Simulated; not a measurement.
A run for the program: R-revPBE/def2-TZVPPD on CH4S (SMILES CS). Files ending in .json are basis or fitting sets from the Basis Set Exchange.

Input for the program:
```yaml
crystal:
  periodic: [false, false, false]
  atoms:
    - {symbol: C, position_ang: [-0.57243057, 0.40471506, 4.56033543]}
    - {symbol: S, position_ang: [0.52123973, -0.90028766, 5.20909961]}
    - {symbol: H, position_ang: [-1.49701841, -0.01445941, 4.16891586]}
    - {symbol: H, position_ang: [-0.81057882, 1.05211185, 5.40256265]}
    - {symbol: H, position_ang: [-0.07413190, 0.99768687, 3.79561804]}
    - {symbol: H, position_ang: [0.63415533, -1.59148148, 4.06213939]}
basis:
  gaussian:
    orbitals: def2-TZVPPD.json
hamiltonian:
  xc: {name: revPBE}
scf: {lower_state_search: off}
```

It printed:

```
Functional definition: revPBE
[...]
these checks for a lower state are left out or cut short: stability, starts, cluster_reference, orbital_swaps, neighbouring_geometries, increment
integrals: 0.05 GiB planned
728 factors; their error is unknown
mean field: 0.46 GiB planned
mean field evaluation 1: about -11929.8592 eV, gradient 5.2e1 eV
mean field evaluation 2: about -11919.3144 eV, gradient 7.6e1 eV
mean field evaluation 4: about -11936.1735 eV, gradient 3.9e0 eV
mean field evaluation 8: about -11936.2064 eV, gradient 3.8e-2 eV
mean field evaluation 16: about -11936.1815 eV, gradient 5.4e-5 eV
mean field -11936.18151637 eV, -438.6465800924 hartree, gradient 3.6e-6 eV, S^2 0.000000; 0 other end points of the search recorded, 0 dependent functions left out
reference -11936.18158253 eV, -438.6465825235 hartree; 13, 13 occupied and 143, 143 virtual orbitals, 728 factors
Total energy: -11936.18158253 eV, -438.6465825235 hartree
Checks for a lower state left out: stability, starts, cluster_reference, orbital_swaps, neighbouring_geometries, increment
```

The run converged.

Cost: very roughly 0.7 core-seconds.
